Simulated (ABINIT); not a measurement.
An input for ABINIT 10.8.3 (TiO2 (Anatase)):

```
acell 3*1.0 Angstrom
rprim 
  -1.892100000000 1.892100000000 4.757300000000
  1.892100000000 -1.892100000000 4.757300000000
  1.892100000000 1.892100000000 -4.757300000000
ntypat 2
znucl 22 8
natom 6
typat 1 1 2 2 2 2
xred 
  0.000000000000 0.000000000000 0.000000000000
  0.750000000000 0.250000000000 0.500000000000
  0.208100000000 0.208100000000 0.000000000000
  0.958100000000 0.458100000000 0.500000000000
  0.541900000000 0.041900000000 0.500000000000
  0.791900000000 0.791900000000 0.000000000000
pp_dirpath "pseudos"
pseudos "Ti.upf, O.upf"
ecut 38
ngkpt 4 4 4
nshiftk 1
shiftk 0 0 0
kptopt 1
chksymbreak 0
istwfk *1
occopt 1
irdwfk 1
optdriver 4
nband 106
gwcalctyp 10
ecutsigx 38
symsigma 1
nkptgw 13
kptgw 
  0.0000000000 0.0000000000 0.0000000000
  0.2500000000 0.0000000000 0.0000000000
  0.5000000000 0.0000000000 0.0000000000
  0.2500000000 0.2500000000 0.0000000000
  0.5000000000 0.2500000000 0.0000000000
  -0.2500000000 0.2500000000 0.0000000000
  0.5000000000 0.5000000000 0.0000000000
  0.2500000000 0.2500000000 0.2500000000
  -0.2500000000 0.2500000000 0.2500000000
  0.5000000000 0.5000000000 0.2500000000
  -0.2500000000 0.5000000000 0.2500000000
  -0.2500000000 -0.2500000000 0.2500000000
  0.5000000000 0.5000000000 0.5000000000
bdgw 
  13 30
  13 30
  13 30
  13 30
  13 30
  13 30
  13 30
  13 30
  13 30
  13 30
  13 30
  13 30
  13 30
ecuteps 4.8
irdscr 1
ppmodel 1
indata_prefix "in"
outdata_prefix "out"
tmpdata_prefix "tmp"
gwmem 00
```

```sh
OMP_NUM_THREADS=1 mpirun -n 8 abinit run.abi > log
```

Estimate wall time and host memory on 8 MPI ranks of Arm Neoverse V2, shared host.

It took 10 min; on shared hardware allow 5.1 min to 21 min. Peak host memory was 2.9 GiB.

[Paths, hosts, dates, memory and timing lines, banners, echoed tables and standing remarks are left out of the program output.]

[Logs are printed without paths, hosts, clocks, repeated set-up lines and the standing remarks that a program may print on its own settings, such as how far it seeks lower states.]

[Runs of the session that timed out or met a known fault of the program may be left out.]

[Hosts, paths, dates, database ids (printed as entryN), source tags and the programs' standing remarks are cut or masked in the printed files.]

[G0W0 gaps are taken among the corrected bands and points alone; a level outside them can change the order at an edge.]

[Where the unnamed code stands beside ABINIT at settings called matched, ABINIT's density can come from a denser mesh and the files from another edition; pairs whose starting gaps differed by over 0.03 eV were left out, so agreement reads better than it is.]
